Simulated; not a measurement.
## BaNaYWO6 (F-43m): the dielectric response by several routes

How strongly does BaNaYWO6 (F-43m) screen? Routes: perturbation theory, a sum over states and the RPA step of G0W0.

Program: an electronic-structure code. Level of theory: linear response on PBE, plane waves, PAW. Results are calculated unless marked as measured.

## (1) The starting structure

It takes space group F-43m (No. 216, cubic). The conventional cell has a = 8.414 Å, b = 8.414 Å, c = 8.414 Å, α = 90.00°, β = 90.00°, γ = 90.00°. Na has 12 O at 2.98 Å nearest. Ba has 12 O at 2.98 Å nearest. Y has 6 O at 2.25 Å nearest. Nearest to W lie 6 O at 1.96 Å. O has 1 W at 1.96 Å and 1 Y at 2.25 Å and 2 Ba at 2.98 Å and 2 Na at 2.98 Å nearest. Farther neighbours and most contacts between anions are not listed.

The cell and positions are those that the Materials Project relaxed with its own functionals (PBE, PBE+U or r2SCAN), kept fixed. Spin-orbit coupling is left out unless a step names it.

## (2) Response to a homogeneous field

The response to a uniform field gives ε∞, a yardstick for the screening that GW builds on its mesh.

This step: dielectric response by perturbation theory, PBE, plane waves, PAW; PAW set soft_1.

Input file input.yaml:

```yaml
crystal:
  lattice:
    - [0.0, 4.20678254, 4.20678254]
    - [4.20678254, 0.0, 4.20678254]
    - [4.20678254, 4.20678254, 0.0]
  atoms:
    - { symbol: Na, position: [0.25, 0.25, 0.25] }
    - { symbol: Ba, position: [0.75, 0.75, 0.75] }
    - { symbol: "Y", position: [0.5, 0.5, 0.5] }
    - { symbol: W, position: [0.0, 0.0, 0.0] }
    - { symbol: O, position: [0.7675462, 0.2324538, 0.2324538] }
    - { symbol: O, position: [0.2324538, 0.7675462, 0.7675462] }
    - { symbol: O, position: [0.7675462, 0.7675462, 0.2324538] }
    - { symbol: O, position: [0.2324538, 0.2324538, 0.7675462] }
    - { symbol: O, position: [0.2324538, 0.7675462, 0.2324538] }
    - { symbol: O, position: [0.7675462, 0.2324538, 0.7675462] }
kpoints:
  mp_grid: { grid: [4, 4, 4] }
hamiltonian:
  xc: pbe
  pseudopotentials: { kind: paw, paw: { folder: soft_1 } }
scf:
  occupations: { method: fixed }
dielectric: {}
```

Launch:

```bash
> dft run input.yaml --threads 2 --pin off --max-ram 92160MiB --backend cuda --events-out ev --progress --plain --runs-dir out --devices 1 --max-vram 13GiB
```

Numbers of over 12 decimals in the logs are rounded to 6 here.

The program printed:

```text
GPUs: using 1 of 1 available (devices: 1).
Engine: dft, x86_64-unknown-linux-gnu
Pseudopotentials: kind: paw
Pseudopotential: Na, paw, valence charge 9, recommended cutoff 420 eV (normal), soft_1/Na.paw
Pseudopotential: Ba, paw, valence charge 10, recommended cutoff 420 eV (normal), soft_1/Ba.paw
Pseudopotential: Y, paw, valence charge 11, recommended cutoff 420 eV (normal), soft_1/Y.paw
Pseudopotential: W, paw, valence charge 14, recommended cutoff 420 eV (normal), soft_1/W.paw
Pseudopotential: O, paw, valence charge 6, recommended cutoff 420 eV (normal), soft_1/O.paw
Functional definition: PBE
  parameter kappa = 0.804
  parameter beta = 0.066725
  exchange = pbe_x(kappa = kappa, mu = beta*pi^2/3)
  correlation = pbe_c(beta = beta)
device memory: the entry about to start is reckoned to put 2.0 GiB on a device that reports 56.4 GiB free (of which the cap on the GPU budget leaves the run 13.0 GiB)
GPU FFT provider: cuFFT
GPU libraries: cuBLAS 13.8.2, cuFFT 12.4.0, cuSOLVER 12.3.4
Crystal: 10 atoms, lattice volume = 148.895 Å³
Basis set: ecut = 420 eV, 2891 PW (Γ), exchange–correlation on 80×80×80 points (8 copies of the dense FFT grid, shifted against one another)
Bands: 50, of which v1, the nominal top of the filled ones, is band 40 counted from 1 (39 counted from 0)
Symmetry: 24 space group operations
k-points: 18 of 64 (irreducible under 4 space group operations, time reversal used)
Non-local potential: Na, projectors of the file, l = 0: 3, l = 1: 2, l = 2: 1
Non-local potential: Ba, projectors of the file, l = 0: 3, l = 1: 2, l = 2: 2, l = 3: 2
Non-local potential: Y, projectors of the file, l = 0: 3, l = 1: 2, l = 2: 2, l = 3: 1
Non-local potential: W, projectors of the file, l = 0: 3, l = 1: 2, l = 2: 2, l = 3: 1
Non-local potential: O, projectors of the file, l = 0: 2, l = 1: 2, l = 2: 1
PAW form: soft (Blöchl's): semilocal exchange-correlation on the pseudo side does not see the compensation charge
PAW one-centre angular grid: Na, 110 points (default); XC on 64 Gauss nodes
PAW one-centre angular grid: Ba, 194 points (default); XC on 64 Gauss nodes
PAW one-centre angular grid: Y, 590 points (default); XC on 64 Gauss nodes
PAW one-centre angular grid: W, 590 points (default); XC on 64 Gauss nodes
PAW one-centre angular grid: O, 110 points (default); XC on 64 Gauss nodes
Initial density: superposition of atomic densities (chi_scale 0.1, normalization cell, long waves kept (reshape's long-wave potential 0.01 eV rms))
Initial wavefunctions: pseudopotential atomic-orbital guess
GPU buffer pool allocated for 64000 grid points (all kernels)
GPU transforms: local potential and band sums: pruned to the plane-wave sphere, on 40×40×40
Functional: x = pbe(κ = 0.804, μ = 0.219515), c = pbe(β = 0.066725)
SCF iter   1: F=—  HF=-25094.253651 eV  |F-HF|=—  |Δ(HF+E_count)|=         —  Δρ=8.36e-2  dr2=2.65e1  ethr=3.10e-3  ⟨swp⟩=5.4  Hψ=3016  notcnv=0  defer=120
preconditioner: auto → Resta (q_TF=auto, 2.460 Å⁻¹)  ε∞=4.1  [insulator: Δε(μ)=3.038 eV  Ē_g=13.447 eV  n_scr=26 (ndim 8)  ℏωp=23.6 eV  f_vac=0.000  ε∞_Penn≈4.1]
SCF iter   2: F=—  HF=-25087.823385 eV  |F-HF|=—  |Δ(HF+E_count)|=    6.43e0  Δρ=3.19e-2  dr2=1.78e0  ethr=3.10e-3  ⟨swp⟩=3.7  Hψ=2065  notcnv=0  defer=127
SCF iter   3: F=—  HF=-25087.515505 eV  |F-HF|=—  |Δ(HF+E_count)|=   3.08e-1  Δρ=1.30e-2  dr2=2.89e-1  ethr=2.23e-3  ⟨swp⟩=2.2  Hψ=1319  notcnv=0  defer=128
SCF iter   4: F=—  HF=-25087.503295 eV  |F-HF|=—  |Δ(HF+E_count)|=   1.22e-2  Δρ=6.90e-3  dr2=7.11e-2  ethr=3.62e-4  ⟨swp⟩=2.1  Hψ=1366  notcnv=0  defer=128
SCF iter   5: F=—  HF=-25087.507429 eV  |F-HF|=—  |Δ(HF+E_count)|=   4.13e-3  Δρ=2.00e-3  dr2=9.06e-3  ethr=8.89e-5  ⟨swp⟩=2.0  Hψ=1490  notcnv=0  defer=132
SCF iter   6: F=—  HF=-25087.509481 eV  |F-HF|=—  |Δ(HF+E_count)|=   2.05e-3  Δρ=1.46e-3  dr2=6.27e-3  ethr=1.13e-5  ⟨swp⟩=3.0  Hψ=1918  notcnv=0  defer=135
SCF iter   7: F=—  HF=-25087.508652 eV  |F-HF|=—  |Δ(HF+E_count)|=   8.29e-4  Δρ=6.84e-4  dr2=1.37e-3  ethr=7.84e-6  ⟨swp⟩=2.0  Hψ=1216  notcnv=0  defer=135
SCF iter   8: F=—  HF=-25087.508181 eV  |F-HF|=—  |Δ(HF+E_count)|=   4.71e-4  Δρ=1.33e-4  dr2=3.78e-5  ethr=1.72e-6  ⟨swp⟩=2.0  Hψ=1216  notcnv=0  defer=135
SCF iter   9: F=—  HF=-25087.508059 eV  |F-HF|=—  |Δ(HF+E_count)|=   1.22e-4  Δρ=1.97e-5  dr2=8.28e-7  ethr=4.73e-8  ⟨swp⟩=2.0  Hψ=1315  notcnv=0  defer=102
SCF iter  10: F=—  HF=-25087.508111 eV  |F-HF|=—  |Δ(HF+E_count)|=   5.24e-5  Δρ=3.85e-6  dr2=3.31e-8  ethr=1.04e-9  ⟨swp⟩=2.0  Hψ=1559  notcnv=0  defer=72
SCF iter  11: F=—  HF=-25087.508111 eV  |F-HF|=—  |Δ(HF+E_count)|=   2.40e-8  Δρ=9.05e-7  dr2=1.63e-9  ethr=4.13e-11  ⟨swp⟩=2.0  Hψ=1443  notcnv=0  defer=72
SCF iter  12: F=—  HF=-25087.508111 eV  |F-HF|=—  |Δ(HF+E_count)|=   2.52e-9  Δρ=3.65e-7  dr2=1.46e-10  ethr=2.04e-12  ⟨swp⟩=2.0  Hψ=1335  notcnv=0  defer=72
SCF iter  13: F=-25087.508111 eV  HF=-25087.508111 eV  |F-HF|=7.28e-12  |Δ(HF+E_count)|=    0.00e0  Δρ=1.52e-7  dr2=2.72e-11  ethr=1.00e-12  ⟨swp⟩=12.2  Hψ=3500  notcnv=0
SCF 1 converged in 13 iterations: F = -25087.508111 eV  dr2 = 2.72e-11
  greatest PAW one-centre occupation: 1.000 electrons in one spin orbital (limit 2), on the W atom at site 3 (counted from 0), in its partial waves of l = 0
the response reads at least the filled bands of the reference SCF and the lowest empty band at each k-point, and that SCF's band table does not vouch for those bands. The notice of the band table in this run's record says why
device memory: the entry about to start is reckoned to put 0.8 GiB on a device that reports 45.8 GiB free (of which the cap on the GPU budget leaves the run 13.0 GiB)
NSCF: frozen V_eff on 1 k-points
device memory: the entry about to start is reckoned to put 0.1 GiB (of the 0.1 GiB reckoned in all, the device holds 0.1 GiB already) on a device that reports 44.6 GiB free (of which the cap on the GPU budget leaves the run 13.0 GiB)
device memory: the entry about to start is reckoned to put 1.4 GiB (of the 1.5 GiB reckoned in all, the device holds 0.1 GiB already) on a device that reports 44.6 GiB free (of which the cap on the GPU budget leaves the run 12.9 GiB)
DFPT response loops at Γ: preconditioner auto → Resta (q_TF=auto, 2.460 Å⁻¹)  ε∞=5.0 (no band partly filled); β = 1.00, the filter's whole step (`scf.mixing.beta` (0.50) is not read by the response loops at its default; to damp them type it under 1.00, their step now; it binds the ground state too); Broyden in place of MSR1
── the response to a field inside a basis, on 4×4×4 k-points: an SCF that follows is theirs, and a resumed run solves both again ──
device memory: the entry about to start is reckoned to put 0.3 GiB on a device that reports 44.6 GiB free (of which the cap on the GPU budget leaves the run 12.9 GiB)
GPU FFT provider: cuFFT
GPU libraries: cuBLAS 13.8.2, cuFFT 12.4.0, cuSOLVER 12.3.4
Bands: 41, of which v1, the nominal top of the filled ones, is band 40 counted from 1 (39 counted from 0)
k-points: 10 of 64 (irreducible under 6 space group operations, time reversal used)
Initial density: handed on by an earlier stage of this run
Initial wavefunctions: pseudopotential atomic-orbital guess (no wavefunctions were taken with the density)
GPU buffer pool allocated for 64000 grid points (all kernels)
GPU transforms: band sums: pruned to the plane-wave sphere, on 40×40×40
Eigensolver: Dense (10 Hₖ)
SCF iter   1: F=—  HF=-25087.274617 eV  |F-HF|=—  |Δ(HF+E_count)|=         —  Δρ=4.53e-4  dr2=1.06e-4  ethr=1.00e-1
preconditioner: auto → Resta (q_TF=auto, 2.460 Å⁻¹)  ε∞=5.1  [insulator: Δε(μ)=2.598 eV  Ē_g=12.343 eV  n_scr=26 (ndim 8)  ℏωp=25.1 eV  f_vac=0.040  ε∞_Penn≈5.1]
SCF iter   2: F=—  HF=-25087.274686 eV  |F-HF|=—  |Δ(HF+E_count)|=   6.89e-5  Δρ=2.45e-4  dr2=4.18e-5  ethr=1.33e-7
SCF iter   3: F=—  HF=-25087.274723 eV  |F-HF|=—  |Δ(HF+E_count)|=   3.67e-5  Δρ=1.12e-4  dr2=1.39e-5  ethr=5.23e-8
SCF iter   4: F=—  HF=-25087.274721 eV  |F-HF|=—  |Δ(HF+E_count)|=   1.99e-6  Δρ=1.77e-5  dr2=4.56e-7  ethr=1.74e-8
SCF iter   5: F=-25087.274721 eV  HF=-25087.274721 eV  |F-HF|=3.24e-8  |Δ(HF+E_count)|=   3.00e-7  Δρ=6.11e-6  dr2=7.39e-8  ethr=5.71e-10
SCF 1 converged in 5 iterations: F = -25087.274721 eV  dr2 = 7.39e-8
device memory: the entry about to start is reckoned to put 0.1 GiB on a device that reports 43.9 GiB free (of which the cap on the GPU budget leaves the run 12.9 GiB)
device memory: the entry about to start is reckoned to put 1.7 GiB on a device that reports 43.8 GiB free (of which the cap on the GPU budget leaves the run 12.8 GiB)
DFPT response loops at Γ: preconditioner auto → Resta (q_TF=auto, 2.460 Å⁻¹)  ε∞=4.8 (no band partly filled); β = 1.00, the filter's whole step (`scf.mixing.beta` (0.50) is not read by the response loops at its default; to damp them type it under 1.00, their step now; it binds the ground state too); Broyden in place of MSR1
SCF converged after 13 iterations
Free energy (F): -25087.508111 eV
Harris-Foulkes:  -25087.508111 eV  (|F-HF|=7.28e-12)
Internal energy: -25087.508111 eV  (E = F + TS)
E sigma→0 (E₀):  -25087.508111 eV
Fermi energy:    7.603747 eV
--- Per-component energies (eV) ---
  E_band       = -595.475950
  E_kinetic    = 2012.601594
  E_local      = -5545.445306  (includes V_loc(G=0)·N_el)
  E_nonlocal   = 684.287603
  E_hartree    = 2005.823010
  E_xc         = -1112.356011
  E_vxc        = -1161.958322  (∫ρ·V_xc dr)
  E_paw        = -17855.141645  (= ΣΔE_a)
  E_vpaw       = -596.612546  (= ΣTr[D̂ρ^β])
  E_aug_tail   = 0.004812  (compensation charges beyond the density's cutoff)
  E_ewald      = -5277.282168
  E_smearing   = -0.000000  (= −TS)
  E_closure    = 0.000000  (closes the sum)
  Σ components = -25087.508111   (vs F -25087.508111, Δ=0.00e0)
--- Band table (eV; the first three rows and the last of 18) ---
  k-point 0: bands = [... 36 lower, 7.0579, 7.6037, 7.6037, 7.6037, 10.1238, 10.1238, 10.1238, 12.0755, ... 6 higher]
  k-point 1: bands = [... 36 lower, 6.7777, 7.3874, 7.3874, 7.4828, 10.4673, 10.5827, 10.5827, 12.8067, ... 6 higher]
  k-point 2: bands = [... 36 lower, 6.8290, 7.1636, 7.1636, 7.3181, 10.8375, 11.0191, 11.0191, 13.5636, ... 6 higher]
  k-point 17: bands = [... 36 lower, 6.5843, 6.5972, 7.0777, 7.3094, 10.7873, 10.8909, 11.4315, 13.9011, ... 6 higher]
--- Dielectric response (ions clamped): 3 representative field directions + reference, inside a basis on a mesh of 64 k-points (Σ response iterations 18) ---
  ε∞ (high-frequency dielectric tensor):
        4.631778    -0.000000     0.000000
       -0.000000     4.631778     0.000000
        0.000000     0.000000     4.631778
  Born effective charges Z* (e; rows j = field, columns β = displacement):
    site 0:
         1.20229   -0.00000    0.00000
         0.00000    1.20229    0.00000
         0.00000    0.00000    1.20229
    site 1:
         2.72430   -0.00000    0.00000
         0.00000    2.72430    0.00000
        -0.00000    0.00000    2.72430
    site 2:
         5.24525   -0.00000    0.00000
         0.00000    5.24525    0.00000
         0.00000    0.00000    5.24525
    site 3:
         7.75392   -0.00000    0.00000
         0.00000    7.75392    0.00000
        -0.00000    0.00000    7.75392
    site 4:
        -5.13016   -0.00000    0.00000
         0.00000   -1.66636    0.24357
        -0.00000    0.24357   -1.66636
    site 5:
        -5.13016   -0.00000    0.00000
         0.00000   -1.66636   -0.24357
         0.00000   -0.24357   -1.66636
    site 6:
        -1.66636   -0.24357   -0.00000
        -0.24357   -1.66636   -0.00000
        -0.00000   -0.00000   -5.13016
    site 7:
        -1.66636    0.24357    0.00000
         0.24357   -1.66636    0.00000
         0.00000   -0.00000   -5.13016
    site 8:
        -1.66636    0.00000    0.24357
         0.00000   -5.13016   -0.00000
         0.24357    0.00000   -1.66636
    site 9:
        -1.66636   -0.00000   -0.24357
         0.00000   -5.13016   -0.00000
        -0.24357   -0.00000   -1.66636
  Z* charge neutrality: 3.369e-3 e pre-enforcement
  solved inside a basis spanned on kpoints, on 4×4×4 k-points, its susceptibility summed on 8×8×8: ε∞ is read to err by 2.0e-2, Z* by 2.7e-2 e (field_mesh: kpoints solves on kpoints); Z* is corrected for what the basis lacks
```

Elapsed: 35 s, on 1 × NVIDIA H100 80GB HBM3 (shared by 6 runs) with 2 threads of AMD EPYC 7R13 (Zen 3), shared host; peak memory 1.6 GiB.

Numbers from this step:

| Item | Value |
| --- | --- |
| stated error of ε∞ | 0.02 |

One over ε∞ averages 0.22, near the quarter of exact exchange in PBE0.

High-frequency dielectric tensor:

```
4.63 0.00 0.00
0.00 4.63 0.00
0.00 0.00 4.63
```

Born effective charge (e), principal values of the symmetric part by kind of site:

| atom | atoms with these values | low | middle | high | mean |
| --- | --- | --- | --- | --- | --- |
| Na1 | 1 | 1.20 | 1.20 | 1.20 | 1.20 |
| Ba2 | 1 | 2.72 | 2.72 | 2.72 | 2.72 |
| Y3 | 1 | 5.25 | 5.25 | 5.25 | 5.25 |
| W4 | 1 | 7.75 | 7.75 | 7.75 | 7.75 |
| O5 | 6 | -5.13 | -1.91 | -1.42 | -2.82 |

In full for O5:

```
-5.13  0.00  0.00
 0.00 -1.67  0.24
 0.00  0.24 -1.67
```

## (3) Independent-particle spectrum

The independent-particle spectrum shows where the oscillator strength lies, before excitons and local fields.

This step: independent-particle optics on PBE, plane waves, PAW; PAW set soft_1.

input.yaml: that of step 2 with these lines changed.

```diff
@@ -17,3 +17,3 @@
 kpoints:
-  mp_grid: { grid: [4, 4, 4] }
+  mp_grid: { grid: [6, 6, 6] }
 hamiltonian:
@@ -23,2 +23,4 @@
   occupations: { method: fixed }
-dielectric: {}
+  n_extra_bands: 102
+output:
+  optics: { e_range: [0, 25], de: 0.1, sigma: 0.2 }
```

The program printed:

```text
[...]
GPUs: using 1 of 1 available (devices: 1).
[...]
GPU FFT provider: cuFFT
GPU libraries: cuBLAS 13.8.2, cuFFT 12.4.0, cuSOLVER 12.3.4
Crystal: 10 atoms, lattice volume = 148.895 Å³
Basis set: ecut = 420 eV, 2891 PW (Γ)
Bands: 142, of which v1, the nominal top of the filled ones, is band 40 counted from 1 (39 counted from 0)
Symmetry: 24 space group operations
[...]
k-points: 16 of 216 (time reversal used)
[...]
GPU buffer pool allocated for 64000 grid points (all kernels)
[...]
SCF iter   1: F=—  HF=-25094.258109 eV  |F-HF|=—  |Δ(HF+E_count)|=         —  Δρ=8.36e-2  dr2=2.66e1  ethr=3.10e-3  ⟨swp⟩=4.9  Hψ=8283  notcnv=0  defer=1542
[...]
SCF iter  12: F=-25087.509033 eV  HF=-25087.509033 eV  |F-HF|=7.28e-12  |Δ(HF+E_count)|=  7.28e-11  Δρ=5.44e-8  dr2=3.31e-12  ethr=1.00e-12  ⟨swp⟩=13.6  Hψ=17919  notcnv=0
SCF 1 converged in 12 iterations: F = -25087.509033 eV  dr2 = 3.31e-12
[...]
Optics k sum: 0 of 16 k-points
Optics k sum: 1 of 16 k-points
[...]
Optics k sum: 16 of 16 k-points
[...]
SCF converged after 12 iterations
Free energy (F): -25087.509033 eV
[...]
Internal energy: -25087.509033 eV  (E = F + TS)
E sigma→0 (E₀):  -25087.509033 eV
Fermi energy:    7.603327 eV
[...]
--- Band table (eV; the first three rows and the last of 16) ---
  k-point 0: bands = [... 36 lower, 7.0575, 7.6033, 7.6033, 7.6033, 10.1239, 10.1239, 10.1239, 12.0754, ... 98 higher]
  k-point 1: bands = [... 36 lower, 6.9038, 7.4955, 7.4955, 7.5461, 10.2945, 10.3605, 10.3605, 12.4305, ... 98 higher]
  k-point 2: bands = [... 36 lower, 6.7486, 7.2769, 7.2769, 7.4090, 10.6471, 10.7997, 10.7997, 13.2189, ... 98 higher]
  k-point 15: bands = [... 36 lower, 6.5695, 6.7034, 6.8909, 7.4305, 10.4629, 11.1638, 11.4319, 13.9171, ... 98 higher]
```

Elapsed: 20 s, on 1 × NVIDIA H100 80GB HBM3 (shared by 6 runs) with 2 threads; peak memory 2 GiB; 26 s of CPU time.

Numbers from this step:

```
ε∞ without local fields (xx, yy, zz)                                   : 5.131, 5.131, 5.131
electrons in the f-sum (xx, yy, zz)                                    : 57.80, 57.80, 57.80
bands in the explicit sum (the static value is completed to all bands) : 142
```

The sum gives ε∞ = 5.13 without local fields.

Independent particles, no local fields, Gaussian width 0.2 eV. Table of ε₂, xx=yy=zz by photon energy; read off at these points:

photon energy (eV), ε₂, xx=yy=zz and a bar:
```
     2.00       0.00 
     2.50       0.02 
     3.00       0.90 ###
     3.50       3.59 #############
     4.00       7.44 ###########################
     4.20       8.29 ##############################
     4.50       6.00 ######################
     5.00       2.95 ###########
     5.50       1.15 ####
     6.00       1.25 #####
     6.50       3.60 #############
     7.00       3.38 ############
     7.50       4.02 ###############
     7.80       5.97 ######################
     8.00       5.39 ####################
     8.50       4.67 #################
     9.00       3.54 #############
     9.40       4.67 #################
     9.50       4.52 ################
    10.00       3.86 ##############
    10.50       3.12 ###########
    11.00       1.92 #######
    11.50       1.82 #######
    12.00       1.25 #####
    12.50       1.06 ####
    13.00       1.15 ####
    13.50       1.01 ####
    14.00       1.05 ####
    14.50       1.01 ####
    15.00       1.01 ####
    15.50       1.18 ####
    16.00       1.03 ####
    16.50       1.53 ######
    16.90       3.11 ###########
    17.00       3.06 ###########
    17.50       2.65 ##########
    18.00       2.08 ########
    18.50       2.12 ########
    19.00       2.04 #######
    19.50       1.57 ######
    20.00       1.19 ####
    20.50       0.90 ###
    21.00       0.70 ###
    21.50       0.75 ###
    22.00       1.14 ####
    22.50       0.89 ###
    23.00       0.90 ###
    23.50       0.77 ###
    24.00       0.58 ##
    24.50       0.53 ##
    25.00       0.54 ##
```

The loss function, xx=yy=zz has structure finer than the step of the table below, so its rows give means over 1 eV, whole bins alone (the curve runs from 0 to 25 eV). Peaks (eV: height): 5.2: 0.326, 12.2: 0.909, 20.8: 1.34, 24.0: 1.36.

Independent particles, no local fields, Gaussian width 0.2 eV. The loss function, xx=yy=zz by photon energy; means over each step:

photon energy (eV), loss function, xx=yy=zz and a bar:
```
        2       0.00 
        3       0.02 
        4       0.08 ##
        5       0.26 ######
        6       0.09 ##
        7       0.12 ###
        8       0.15 ####
        9       0.22 #####
       10       0.26 ######
       11       0.45 ###########
       12       0.76 ##################
       13       0.67 ################
       14       0.53 #############
       15       0.39 #########
       16       0.28 #######
       17       0.27 ######
       18       0.45 ###########
       19       0.48 ###########
       20       0.84 ####################
       21       1.19 ############################
       22       0.83 ####################
       23       1.04 #########################
       24       1.26 ##############################
```

(Continued in part 2 of 2.)

[Paths, hosts, dates, memory and timing lines, banners, echoed tables and standing remarks are left out of the program output.]

[Logs are printed without paths, hosts, clocks, repeated set-up lines and the standing remarks that a program may print on its own settings, such as how far it seeks lower states.]

[Runs of the session that timed out or met a known fault of the program may be left out.]

[Cells called generated may have been cut or substituted from an entry of the Crystallography Open Database or the Materials Project.]

[Hosts, paths, dates, database ids (printed as entryN), source tags and the programs' standing remarks are cut or masked in the printed files.]
